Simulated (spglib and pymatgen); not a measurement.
**NbRh in P2/m**

Space group P2/m (No. 10); a = 4.8892 Å, b = 2.8478 Å, c = 7.0513 Å, α = 90.00°, β = 104.05°, γ = 90.00°

```csv
atom,site,symmetry,x,y,z
Nb,2m,m,0.2555,0.0000,0.6652
Nb,1a,2/m,0.0000,0.0000,0.0000
Rh,1e,2/m,0.5000,0.5000,0.0000
Rh,2n,m,0.2563,0.5000,0.3325
```

**Question.** Describe the stacking of atomic layers parallel to (110) and the surface mesh of an ideal cut.

**Answer.** Surface mesh 5.658 Å × 7.051 Å, angle 102.1°, area 39.01 Å². The stacking repeats (up to a lateral shift) every 2.442 Å. Layers (atoms within 0.1 Å grouped), per mesh:

```json
[
 {"layer": "1", "height (Å)": "0.01", "atoms": "Nb Rh", "gap to next (Å)": "0.61"},
 {"layer": "2", "height (Å)": "0.62", "atoms": "Rh Nb", "gap to next (Å)": "0.61"},
 {"layer": "3", "height (Å)": "1.23", "atoms": "Rh Nb", "gap to next (Å)": "1.22"}
]
```

The structure is the DFT-relaxed one (GGA, GGA+U or r2SCAN) of Materials Project entry mp-567345. Worked out with spglib and pymatgen to 0.01 Å.
